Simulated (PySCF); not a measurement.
Gas-phase reaction: InCH3 + C3H8 + (CH3)3N → In(CH3)2NH2 + CH3C(CH3)2CH3

Energies from PySCF, thermal terms from the rigid-rotor harmonic-oscillator model, ideal gas at 1 bar. † marks an energy on the PBE0/def2-TZVP geometry and frequencies; other levels use their own. MP2 freezes the core. All species are closed-shell singlets. B3LYP is the form with VWN-RPA correlation. In: scalar-relativistic def2 core potential, no spin-orbit coupling. Methyl groups turn as free rotors in In(CH3)2NH2. InCH3, In(CH3)2NH2: computed as isolated molecules; such fragments, hydroxides, amides, oligomers or adducts are transient or little studied in the gas. MP2 isn't extrapolated to the basis-set limit; its ΔH°(298 K) is -132.2 kJ in def2-SVP and -155.2 kJ in def2-TZVPP. The harmonic model lacks anharmonicity and excited electronic states, which grow with temperature; levels with a mode under 35 cm⁻¹ are left out. Internal rotation in C3H8, (CH3)3N, CH3C(CH3)2CH3 is treated as a harmonic vibration of one conformer, which makes the entropy rough. Soft modes under 120 cm⁻¹ make the harmonic entropy rough for In(CH3)2NH2.

ΔH° and ΔS° at 298 K: B3LYP/def2-TZVP† -84 kJ, -132 J/K; M06-2X/def2-TZVP† -128 kJ, -132 J/K; MP2/def2-TZVPP† -155 kJ, -132 J/K; PBE/def2-SVP -78 kJ, -126 J/K.

Problem. With the heat capacities included, give log10 K (1 bar) at 600, 800, 1200, 1400, 1600 K from B3LYP/def2-TZVP†, M06-2X/def2-TZVP†, MP2/def2-TZVPP†, PBE/def2-SVP.

Solution. 
```json
[
 {"T (K)": "600", "B3LYP/def2-TZVP†": "0.6", "M06-2X/def2-TZVP†": "4.5", "MP2/def2-TZVPP†": "6.9", "PBE/def2-SVP": "0.5"},
 {"T (K)": "800", "B3LYP/def2-TZVP†": "-1.0", "M06-2X/def2-TZVP†": "1.9", "MP2/def2-TZVPP†": "3.7", "PBE/def2-SVP": "-1.0"},
 {"T (K)": "1200", "B3LYP/def2-TZVP†": "-2.5", "M06-2X/def2-TZVP†": "-0.5", "MP2/def2-TZVPP†": "0.6", "PBE/def2-SVP": "-2.4"},
 {"T (K)": "1400", "B3LYP/def2-TZVP†": "-2.9", "M06-2X/def2-TZVP†": "-1.2", "MP2/def2-TZVPP†": "-0.2", "PBE/def2-SVP": "-2.8"},
 {"T (K)": "1600", "B3LYP/def2-TZVP†": "-3.2", "M06-2X/def2-TZVP†": "-1.7", "MP2/def2-TZVPP†": "-0.8", "PBE/def2-SVP": "-3.0"}
]
```
